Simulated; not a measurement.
# Worked sum: energy of the free C(0001) layer (cell A) over C (diamond, Fd-3m)

Subject: the energy of the free C(0001) layer (cell A) over C (diamond, Fd-3m). Reaction: 2 C (diamond) → cell A. A negative value means that the right-hand side lies lower. The value is per atom of the right-hand side.

A: a layer of C (graphite, P6₃/mmc), 2 atoms, hexagonal cell of 2.46 Å (5.3 Å²), symmetry P6/mmm within 0.02 Å, 0.0 Å thick under 16 Å of vacuum, in-plane vectors held at the crystal's; planes from bottom to top: C2, all atoms in one plane; all atoms within 0.5 Å of the crystal's sites, in a cell too small to show a reconstruction; spin state with PBE: run without spin.

Setting: static, neutral cells (PAW) whose structures rest at the PBE+D3(BJ) level. The program runs with its default PAW set. Other levels take these structures. The lattices are those relaxed with PBE+D3(BJ), so at other levels the solids can be strained, which adds to the spread.

Total energies of the cells in eV, at zero smearing width. They compare only within one column; the weights balance every element.

```csv
cell,atoms,weight,r2SCAN+D4,PBEsol
A: C(0001) layer,2,+1,-503.37436,-493.37414
C (diamond),2,−1,-503.28925,-493.33580
```

r2SCAN+D4: (-503.37436) − (-503.28925) = -0.085 eV; dividing by 2 atoms gives -43 meV/atom.

PBEsol: (-493.37414) − (-493.33580) = -0.038 eV; dividing by 2 atoms gives -19 meV/atom.
